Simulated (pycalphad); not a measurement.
Computed with pycalphad from the COST 507 light-alloy database (1999), at 1 atm. The database dates from 1999; later assessments differ in places, in temperatures and in the compounds included. Kinetics are ignored, which matters at the lower temperatures.

Cu-65.52Y (wt.%): equilibrium cooling sequence

```csv
T (°C),phases above,phases below
902.0,LIQUID,CUY + LIQUID
796.8,CUY + LIQUID,CUY + HCP_A3
```

Changes were sought between steps of 75 K, so a narrower field can be missed.

Database names, with the compositions (at.%) that they take in these runs: CUY: Cu 50 Y 50. HCP_A3 is hcp.
